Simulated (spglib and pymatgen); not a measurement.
Space group I4₁md (No. 109); a = b = 4.215 Å, c = 14.599 Å, α = β = γ = 90.00°

```csv
atom,site,symmetry,x,y,z
Sm,4a,2mm.,0.0000,0.0000,0.6651
Al,4a,2mm.,0.0000,0.0000,0.0808
Ge,4a,2mm.,0.0000,0.0000,0.2465
```

Expand the sites to the full conventional cell.

12 atoms, in fractional coordinates:

```csv
atom,x,y,z
Sm,0.0000,0.0000,0.6651
Sm,0.0000,0.5000,0.9151
Sm,0.5000,0.0000,0.4151
Sm,0.5000,0.5000,0.1651
Al,0.0000,0.0000,0.0808
Al,0.0000,0.5000,0.3308
Al,0.5000,0.0000,0.8308
Al,0.5000,0.5000,0.5808
Ge,0.0000,0.0000,0.2465
Ge,0.0000,0.5000,0.4965
Ge,0.5000,0.0000,0.9965
Ge,0.5000,0.5000,0.7465
```

The structure is the DFT-relaxed one (GGA, GGA+U or r2SCAN) of Materials Project entry mp-3077. Worked out with spglib and pymatgen to 0.01 Å.
